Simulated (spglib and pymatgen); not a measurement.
Ta3CoS6: a form to analyse

```cif
data_Co2S12Ta6
_chemical_formula_sum 'Ta6 Co2 S12'
_space_group_name_H-M_alt 'P6322'
_space_group_IT_number 182
_space_group_name_Hall 'P 6c 2c'
_cell_length_a 5.78406
_cell_length_b 5.78406
_cell_length_c 12.02255
_cell_angle_alpha 90.000
_cell_angle_beta 90.000
_cell_angle_gamma 120.000
loop_
_atom_site_label
_atom_site_type_symbol
_atom_site_symmetry_multiplicity
_atom_site_Wyckoff_symbol
_atom_site_fract_x
_atom_site_fract_y
_atom_site_fract_z
_atom_site_occupancy
Ta1 Ta 2 a 0.00000 0.00000 0.00000 1
Ta2 Ta 4 f 0.66667 0.33333 0.00132 1
Co1 Co 2 c 0.33333 0.66667 0.25000 1
S1 S 12 i 0.00011 0.33253 0.12911 1
```

Task: List the strongest reflections for Cu Kα radiation (λ = 1.54184 Å).

Result: Simulated powder pattern, Cu Kα, λ = 1.54184 Å (kinematic, ideal powder, no thermal factors, no anomalous dispersion; the 30 strongest lines at most, above 1 %, up to 2θ = 90°):

| 2θ (°) | d (Å) | I/Imax (%) | hkl |
|---|---|---|---|
| 14.74 | 6.011 | 100 | (0002) |
| 19.20 | 4.624 | 4.4 | (1 0 -1 1) |
| 23.11 | 3.848 | 1.0 | (1 0 -1 2) |
| 28.52 | 3.129 | 2.3 | (1 0 -1 3) |
| 29.72 | 3.006 | 15 | (0004) |
| 30.92 | 2.892 | 62 | (1 1 -2 0) |
| 31.83 | 2.812 | 6.6 | (1 1 -2 1) |
| 34.41 | 2.606 | 88 | (1 1 -2 2) |
| 38.38 | 2.345 | 4.5 | (1 1 -2 3) |
| 43.42 | 2.084 | 96 | (1 1 -2 4) |
| 45.25 | 2.004 | 7.7 | (0006) |
| 49.28 | 1.849 | 1.3 | (1 1 -2 5) |
| 54.99 | 1.670 | 31 | (3 0 -3 0) |
| 55.82 | 1.647 | 21 | (1 1 -2 6) |
| 57.26 | 1.609 | 20 | (3 0 -3 2) |
| 61.73 | 1.503 | 7.1 | (0008) |
| 62.94 | 1.477 | 1.1 | (1 1 -2 7) |
| 63.76 | 1.460 | 12 | (3 0 -3 4) |
| 64.43 | 1.446 | 8.3 | (2 2 -4 0) |
| 66.51 | 1.406 | 14 | (2 2 -4 2) |
| 70.64 | 1.334 | 13 | (1 1 -2 8) |
| 72.54 | 1.303 | 21 | (2 2 -4 4) |
| 73.88 | 1.283 | 11 | (3 0 -3 6) |
| 79.77 | 1.202 | 1.2 | (0 0 0 10) |
| 82.21 | 1.173 | 7.4 | (2 2 -4 6) |
| 87.29 | 1.117 | 17 | (3 0 -3 8) |
| 87.96 | 1.110 | 7.5 | (1 1 -2 10) |
| 89.70 | 1.093 | 7.1 | (4 1 -5 0) |

Structure: Materials Project mp-1208409, relaxed with DFT. Analysis: spglib and pymatgen, 0.01 Å.
